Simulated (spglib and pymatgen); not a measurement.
# Sr₂Bi₂Se₃O₂ structure problem

```
CELL_PARAMETERS angstrom
      9.72266     0.00000     0.00000
      0.00000     4.13643     0.00000
     -7.65833     0.00000    11.43638
ATOMIC_POSITIONS crystal
  Sr 0.10387 0.50840 0.39276
  Sr 0.89613 0.49160 0.60724
  Sr 0.89613 0.00840 0.10724
  Sr 0.10387 0.99160 0.89276
  Bi 0.63712 0.50203 0.19065
  Bi 0.36288 0.49797 0.80935
  Bi 0.36288 0.00203 0.30935
  Bi 0.63712 0.99797 0.69065
  Se 0.50000 0.50000 0.50000
  Se 0.50000 0.00000 0.00000
  Se 0.21687 0.49960 0.12956
  Se 0.78313 0.50040 0.87044
  Se 0.78313 0.99960 0.37044
  Se 0.21687 0.00040 0.62956
  O  0.14636 0.49633 0.81273
  O  0.85364 0.50367 0.18727
  O  0.85364 0.99633 0.68727
  O  0.14636 0.00367 0.31273
```

**Question.** Give it as an XYZ file.

**Answer.** 
```xyz
18
Lattice="9.7227 0.0000 0.0000 0.0000 4.1364 0.0000 -7.6583 0.0000 11.4364" Properties=species:S:1:pos:R:3 pbc="T T T"
Sr    -1.9980     2.1030     4.4918
Sr     4.0623     2.0335     6.9446
Sr     7.8915     0.0347     1.2264
Sr    -5.8272     4.1017    10.2099
Bi     4.7344     2.0766     2.1803
Bi    -2.6701     2.0598     9.2560
Bi     1.1591     0.0084     3.5378
Bi     0.9053     4.1280     7.8985
Se     1.0322     2.0682     5.7182
Se     4.8613     0.0000     0.0000
Se     1.1163     2.0666     1.4817
Se     0.9480     2.0699     9.9547
Se     4.7772     4.1348     4.2365
Se    -2.7128     0.0017     7.1999
O     -4.8011     2.0530     9.2947
O      6.8655     2.0834     2.1417
O      3.0363     4.1212     7.8599
O     -0.9720     0.0152     3.5765
```

Structure: Materials Project mp-1105110, relaxed with DFT. By spglib and pymatgen, symprec 0.01 Å.
